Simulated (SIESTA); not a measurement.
## Energy from pressure between two volumes: CsBr (P4mm, 2 atoms in the cell)

```
CsBr
1.0
    4.26855     0.00000     0.00000
    0.00000     4.26855     0.00000
    0.00000     0.00000     4.26855
Cs Br
1 1
Direct
  0.00000   0.00000   0.01171
  0.50000   0.50000   0.50000
```

Computed with GGA PBE, numerical atomic orbitals DZP, PseudoDojo PBE standard norm-conserving potentials (rewritten from UPF to PSML) in SIESTA 5.4.2.

Settings: XC.functional = GGA; XC.authors = PBE; potentials = PseudoDojo PBE standard; PAO.BasisSize = DZP; PAO.EnergyShift = 0.01 Ry; MeshCutoff = 960 Ry; kgrid.MonkhorstPack = 6 6 6; OccupationFunction = FD; ElectronicTemperature = 232.09 K; MaxSCFIterations = 150. This cutoff ends a ladder whose last two steps agree within 1 meV/atom.

The second cell is the first with its lattice scaled by 0.98, at the same fractional positions.

The starting cell has typed, rounded lattice constants, without a prior relaxation at this level. Its lattice was rescaled by up to half a per cent. One atom was moved a little off its site on purpose. Values carry the incompleteness of an atom-centred basis.

| cell | volume (Å³/atom) | pressure (GPa) | F less the first cell's (meV/atom) |
|---|---|---|---|
| first | 38.8876 | 1.45 | 0.00 |
| second | 36.6007 | 2.66 | ? |

### Question
Estimate the energy of the second cell from the pressures, and the bulk modulus between the two volumes.

### Answer
With P = −dF/dV, the trapezoid gives ΔF ≈ −(P₁ + P₂)/2 · ΔV = −(2.055 GPa) · (-2.2869 Å³) = 29.33 meV/atom (1 eV/Å³ = 160.22 GPa). The modulus at fixed fractional positions is B = −ΔP/Δln V = 20 GPa, a mean over the interval; zero pressure lies outside it, so this is not the modulus at equilibrium. P(V) is curved, so the trapezoid lies high by about |ΔV|³·B·(1 + B′)/(12·V̄²) = 0.44 meV/atom for an assumed B′ = 4, which leaves 28.89 meV/atom. The runs gave 28.88 meV/atom, a miss of 0.01 meV/atom. Cases were kept where this miss is small, so the page shows the method and is no test of it.

Left out of this page: 11 runs of the series outside the window shown, repeating another row's setting, or not comparable.
